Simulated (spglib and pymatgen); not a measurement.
# La₂Cu₂SeSO₂ in P4mm

Space group P4mm (No. 99); a = 4.036 Å, b = 4.036 Å, c = 8.713 Å, α = 90.00°, β = 90.00°, γ = 90.00°

```csv
atom,site,symmetry,x,y,z
La,1b,4mm,0.5000,0.5000,0.8589
La,1a,4mm,0.0000,0.0000,0.1459
Cu,2c,2mm.,0.0000,0.5000,0.4916
Se,1a,4mm,0.0000,0.0000,0.6682
S,1b,4mm,0.5000,0.5000,0.3387
O,2c,2mm.,0.0000,0.5000,0.0026
```

**Question.** List all atoms of the conventional cell.

**Answer.** 8 atoms, in fractional coordinates:

```csv
atom,x,y,z
La,0.5000,0.5000,0.8589
La,0.0000,0.0000,0.1459
Cu,0.0000,0.5000,0.4916
Cu,0.5000,0.0000,0.4916
Se,0.0000,0.0000,0.6682
S,0.5000,0.5000,0.3387
O,0.0000,0.5000,0.0026
O,0.5000,0.0000,0.0026
```

Structure: Materials Project mp-1223243, relaxed with DFT. Worked out with spglib and pymatgen to 0.01 Å.
